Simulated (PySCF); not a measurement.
Si(H)2(vinyl)2 (C4H8Si), SMILES [SiH2](C=C)C=C.

The structure is a stationary point at ωB97X-D3(BJ)/def2-SVP. Other conformers were not sampled.

Two levels are set side by side: PBE/def2-TZVP (PySCF) and B3LYP/def2-TZVP (PySCF). Same geometry, gas phase. Differences are taken from unrounded values.

```json
[
 {"quantity": "orbital gap (eV)", "B3LYP": "6.65", "PBE": "5.00", "PBE minus B3LYP": "-1.66"},
 {"quantity": "highest occupied level (eV)", "B3LYP": "-7.56", "PBE": "-6.69", "PBE minus B3LYP": "0.87"},
 {"quantity": "lowest empty level (eV)", "B3LYP": "-0.91", "PBE": "-1.69", "PBE minus B3LYP": "-0.79"},
 {"quantity": "dipole moment (D)", "B3LYP": "0.69", "PBE": "0.72", "PBE minus B3LYP": "0.03"},
 {"quantity": "mean polarisability (bohr³)", "B3LYP": "76.4", "PBE": "78.3", "PBE minus B3LYP": "1.9"}
]
```

Without exact exchange PBE keeps part of each electron's self-repulsion, which lifts occupied levels and narrows the gap. Differences between two approximate levels are no errors against the true value.

Rough cost on one machine, each run with all the roots and properties that it gave: B3LYP against PBE within a factor of 2.
